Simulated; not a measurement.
This concerns the energy of the reaction as written. Reaction: 4 Te (P3₁21) + 2 Pt (fcc) → cell A. Negative: the products are lower in energy.

Cell A: a sheet of composition Pt2Te4, 6 atoms, rectangular cell of 5.99 × 6.36 Å (38.1 Å²), symmetry P2₁/c within 0.02 Å, 1.8 Å thick under 16 Å of vacuum, in-plane vectors relaxed; planes from bottom to top: Te2 | Pt2 | Te2; a model cell; spin state with PBE: run without spin, k-point mesh 6×6×1.
```
CELL_PARAMETERS angstrom
      5.99208     0.00000     0.00000
      0.00000     6.36170     0.00000
      0.00000     0.00000    17.68822
ATOMIC_POSITIONS crystal
  Pt 0.50000 0.00000 0.50000
  Pt 0.00000 0.50000 0.50000
  Te 0.88669 0.86946 0.55094
  Te 0.11331 0.13054 0.44906
  Te 0.38669 0.63054 0.44906
  Te 0.61331 0.36946 0.55094
```

Reference: Te (P3₁21), 3 atoms in the cell, k-point mesh 12×12×6 on the run's own vectors. Conventional cell: a = b = 4.3164 Å, c = 5.9666 Å, α = β = 90.00°, γ = 120.00°.

Reference: Pt (fcc, Fm-3m), 1 atom in the cell, k-point mesh 26×26×26 on the run's own vectors. Conventional cell: a = b = c = 3.9302 Å, α = β = γ = 90.00°.

Plane-wave PAW calculations with the program, its default PAW set, cutoff 420 eV, 500 eV for r2SCAN. The structures are at rest with PBE+D3(BJ); other levels are single points on them. HSE06 runs on coarser k-point meshes, mended by the PBE difference between the two meshes. Some cells are metallic or hold partly filled levels, where a hybrid on a coarse mesh is less sure. Neutral cells; Fermi-Dirac smearing of at most 0.10 eV in the solids, energies taken to zero width. The lattices are those relaxed with PBE+D3(BJ), so at other levels the solids can be strained, which adds to the spread. A dispersion term (D3(BJ), or D4 for r2SCAN) was computed beside these levels and is taken off wherever the name lacks it. Static lattices, no vibrational contributions. Cells are local rest points, mostly with their start's symmetry. Spin-orbit coupling is left out. Cell A has symmetry P2₁/c within 0.02 Å and got no random move, so less symmetric positions, which may lie lower, weren't tried.

**Question.** Give the value at the level r2SCAN+D4.

**Answer.** -0.97 eV, for 4 Te (P3₁21) + 2 Pt (fcc) → cell A.

**Question.** How does the value move with the functional?

**Answer.** 
```json
[
 {"Level": "PBE", "value (eV)": "-1.53", "less r2SCAN+D4": "-0.56"},
 {"Level": "PBE+D3(BJ)", "value (eV)": "0.29", "less r2SCAN+D4": "1.26"},
 {"Level": "r2SCAN", "value (eV)": "-1.64", "less r2SCAN+D4": "-0.67"},
 {"Level": "HSE06", "value (eV)": "-2.56", "less r2SCAN+D4": "-1.59"}
]
```

The levels shown span 2.85 eV, from HSE06 (-2.56) to PBE+D3(BJ) (0.29). They disagree on the sign.
